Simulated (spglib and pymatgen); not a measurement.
A powder of Ti$_{5}$Sb$_{2}$Rh is tetragonal.

Simulated powder pattern, Cu Kα, λ = 1.54184 Å (kinematic, ideal powder, no thermal factors, no anomalous dispersion; the 18 strongest lines at most, above 1 %, up to 2θ = 90°):

| 2θ (°) | I/Imax (%) |
|---|---|
| 23.98 | 12 |
| 25.49 | 62 |
| 26.86 | 27 |
| 34.25 | 17 |
| 35.28 | 20 |
| 36.32 | 15 |
| 38.36 | 46 |
| 38.42 | 53 |
| 39.36 | 100 |
| 42.25 | 19 |
| 49.16 | 21 |
| 49.93 | 21 |
| 50.72 | 13 |
| 50.78 | 29 |
| 64.76 | 21 |
| 73.32 | 14 |
| 74.61 | 18 |
| 75.22 | 11 |

### Question
Assign Miller indices and find the cell.

### Answer
Centring I, a = 10.495 Å, b = 10.495 Å, c = 5.236 Å, α = 90.00°, β = 90.00°, γ = 90.00°. Lines: 23.98° (220), 25.49° (211), 26.86° (310), 34.25° (002), 35.28° (321), 36.32° (330), 38.36° (420), 38.42° (202), 39.36° (411), 42.25° (222), 49.16° (402), 49.93° (521), 50.72° (530), 50.78° (332), 64.76° (413), 73.32° (712)+(552), 74.61° (642), 75.22° (811)+(741). The structure behind the pattern has space group I4/mcm (No. 140); the lines alone need not fix it.

Structure: Materials Project mp-16687, relaxed with DFT. By spglib and pymatgen, symprec 0.01 Å.
